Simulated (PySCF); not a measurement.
Gas-phase reaction: 2 AlH2Cl + 2 O = Al2O2 + Cl2 + 4 H

Computed with PySCF (xtb for GFN2) and rigid-rotor harmonic-oscillator thermochemistry at 1 bar. S°(298 K) at PBE0/def2-TZVP differs from the NASA 1993 table for Al2O2 (-11 J/mol/K); whether the harmonic model or the table's entry is off was not settled. † marks an energy on the PBE0/def2-TZVP geometry and frequencies; other levels use their own. CCSD(T) freezes the core. 6-31G* has spherical d functions here. Open shells (unrestricted): O (multiplicity 3, electronic degeneracy 9), H (multiplicity 2); the rest are closed-shell singlets. GFN2 has no spin-polarisation term. Spin-orbit splitting is ignored; it lowers the true energy and changes the entropy of O. B3LYP is the form with VWN-RPA correlation. AlH2Cl: computed as isolated molecules; such fragments, hydroxides, amides, oligomers or adducts are transient or little studied in the gas. CCSD(T) isn't extrapolated to the basis-set limit; its ΔH°(298 K) is 345.2 kJ in def2-SVP and 274.4 kJ in def2-TZVPP. The harmonic model lacks anharmonicity and excited electronic states, which grow with temperature; levels with a mode under 35 cm⁻¹ are left out. Strong static correlation: Al2O2. Warning, large T1 diagnostic: Al2O2 (CCSD(T)/def2-SVP†).

ΔH° and ΔS° at 298 K: B3LYP/6-31G* 319 kJ, 123 J/K; B3LYP/def2-TZVP† 279 kJ, 122 J/K; CCSD(T)/def2-SVP† 345 kJ, 122 J/K; GFN2-xTB -163 kJ, 126 J/K.

### Question
With the heat capacities included, give log10 K (1 bar) at 500, 800, 1000, 1400, 2500 K from B3LYP/6-31G*, B3LYP/def2-TZVP†, CCSD(T)/def2-SVP†, GFN2-xTB.

### Answer
```tsv
T (K)	B3LYP/6-31G*	B3LYP/def2-TZVP†	CCSD(T)/def2-SVP†	GFN2-xTB
500	-26.7	-22.6	-29.5	23.8
800	-13.9	-11.3	-15.6	17.8
1000	-9.5	-7.5	-10.9	15.8
1400	-4.5	-3.1	-5.5	13.7
2500	1.1	1.8	0.5	11.3
```
